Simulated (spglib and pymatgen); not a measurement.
# RbTe in P-62m

Space group P-62m (No. 189); a = 9.9896 Å, b = 9.9896 Å, c = 6.7277 Å, α = 90.00°, β = 90.00°, γ = 120.00°

| atom | site | symmetry | x | y | z |
|---|---|---|---|---|---|
| Rb | 3f | m2m | 0.0000 | 0.6523 | 0.0000 |
| Rb | 3g | m2m | 0.6827 | 0.6827 | 0.5000 |
| Te | 2e | 3.m | 0.0000 | 0.0000 | 0.2078 |
| Te | 4h | 3.. | 0.3333 | 0.6667 | 0.2914 |

In the conventional cell, repeated periodically, the Te atom at (0.0000, 0.0000, 0.2078) of the first cell is removed; no atom relaxes.

**Question.** Give the symmetry of the changed crystal and its independent sites.

**Answer.** Trigonal, point group 3m (order 6, from 12), Pearson symbol hP11. (No energy is implied.) Sites in one of the equivalent settings:

Space group P31m (No. 157); a = b = 9.9896 Å, c = 6.7277 Å, α = β = 90.00°, γ = 120.00°

```
atom  site  symmetry       x       y       z
----  ----  --------  ------  ------  ------
Rb      3c       ..m  0.0000  0.6523  0.0000
Rb      3c       ..m  0.6827  0.6827  0.5000
Te      1a       3.m  0.0000  0.0000  0.7922
Te      2b       3..  0.3333  0.6667  0.2914
Te      2b       3..  0.3333  0.6667  0.7086
```

Coordinates from mp-9064 of the Materials Project (computed, not measured). Worked out with spglib and pymatgen to 0.01 Å.
